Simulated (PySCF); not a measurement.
Gas-phase reaction: H₂O₂ + 4 GeF₂ ⇌ 2 GeHF₃ + Ge₂O₂ + F₂

Energies from PySCF, thermal terms from the rigid-rotor harmonic-oscillator model, ideal gas at 1 bar. † marks an energy on the PBE0/def2-TZVP geometry and frequencies; other levels use their own. MP2 and CCSD(T) freeze the core. All species are closed-shell singlets. B3LYP is the form with VWN-RPA correlation. Ge: all electrons, no relativistic terms. GeHF₃, Ge₂O₂: computed as isolated molecules; such fragments, hydroxides, amides, oligomers or adducts are transient or little studied in the gas. MP2 isn't extrapolated to the basis-set limit. CCSD(T) isn't extrapolated to the basis-set limit.

| level | ΔH°(298 K), kJ |
|---|---|
| B3LYP/def2-TZVP† | 248 |
| BLYP/def2-TZVP† | (withheld) |
| CCSD(T)/def2-TZVPP† | 126 |
| MP2/def2-SVP† | (withheld) |
| PBE/def2-TZVP† | 224 |
| PBE0/def2-TZVP | (withheld) |

What belongs in the gaps?


- BLYP/def2-TZVP†, ΔH°(298 K), kJ: 285
- MP2/def2-SVP†, ΔH°(298 K), kJ: 107
- PBE0/def2-TZVP, ΔH°(298 K), kJ: 187
